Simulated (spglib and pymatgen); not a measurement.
Space group Pm-3 (No. 200); a = b = c = 4.7752 Å, α = β = γ = 90.00°

```tsv
atom	site	symmetry	x	y	z
Al	1b	m-3.	0.5000	0.5000	0.5000
V	6f	mm2..	0.0000	0.5000	0.2522
Ga	1a	m-3.	0.0000	0.0000	0.0000
```

The cell is strained by -3 % along [110]; perpendicular directions and fractional coordinates are kept.

Problem. Which space group has the crystal after this change?

Solution. Monoclinic, point group 2/m (order 4, from 24), Pearson symbol mP8. Sites in one of the equivalent settings:

Space group P2/m (No. 10); a = c = 4.7041 Å, b = 4.7752 Å, α = γ = 90.00°, β = 91.74°

```tsv
atom	site	symmetry	x	y	z
Al	1h	2/m	0.5000	0.5000	0.5000
V	2k	2	0.0000	0.2522	0.5000
V	2n	m	0.2522	0.5000	0.0000
V	2m	m	0.5000	0.0000	0.2522
Ga	1a	2/m	0.0000	0.0000	0.0000
```

Structure: Materials Project mp-1228807, relaxed with DFT. By spglib and pymatgen, symprec 0.01 Å.
